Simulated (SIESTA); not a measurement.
Refining one setting for a (001) slab of Hf (cut from a parent of space group no. 194; 4 atoms in the cell)

```
Hf
1.0
    3.18216     0.00000     0.00000
   -1.59108     2.75583     0.00000
    0.00000     0.00000    17.67890
Hf
4
Direct
  0.01132   0.02503   0.71817
  0.97040   0.97636   0.42546
  0.37985   0.67161   0.28015
  0.63843   0.32699   0.57623
```

Computed with GGA PBE, numerical atomic orbitals TZP, PseudoDojo PBE standard norm-conserving potentials (rewritten from UPF to PSML) run with SIESTA.

The starting cell was generated: these elements placed on a structure prototype, without a prior relaxation; it need not be a known phase or ordering of this composition. The slab is cut from that crystal, and its faces are unrelaxed. Its atoms were displaced at random. Values carry the incompleteness of an atom-centred basis.

Held fixed: XC.functional = GGA; XC.authors = PBE; potentials = PseudoDojo PBE standard; PAO.BasisSize = TZP; PAO.EnergyShift = 0.005 Ry; MeshCutoff = 300 Ry; kgrid.MonkhorstPack = 10 10 1; OccupationFunction = MP; OccupationMPOrder = 0; ElectronicTemperature = 100 meV; MaxSCFIterations = 150; SCF.Mixer.Method = Broyden; SCF.Mixer.Weight = 0.2; SCF.Mixer.History = 6; SCF.DM.Tolerance = 1.0E-04.

ΔF is the free energy per atom less that of the last row (28.0).

```
vacuum between outermost atoms (Å)  ΔF (meV/atom)  largest force (eV/Å)  iterations
----------------------------------  -------------  --------------------  ----------
3.0                                        -480.5                 0.603          14
4.0                                        -240.7                 0.568          17
5.0                                         -93.5                 0.420          19
6.0                                         -28.9                 0.496          18
8.0                                          0.05                 0.742          22
9.9                                          0.01                 0.742          22
10.0                                         0.01                 0.742          22
12.0                                         0.01                 0.742          28
15.0                                        -0.02                 0.741          29
18.0                                        -0.03                 0.742          20
22.0                                         0.00                 0.742          20
28.0                                         0.00                 0.741          28
```

Largest force within 0.02 eV/Å of the last row: from vacuum between outermost atoms (Å) = 8.0 on; the one before it is off by 0.25 eV/Å. The value it settles on is 0.741 eV/Å at this level of theory and with the other settings as held.

Energy within 1 meV/atom of the last row: from vacuum between outermost atoms (Å) = 8.0 on; the one before it is off by 29 meV/atom.
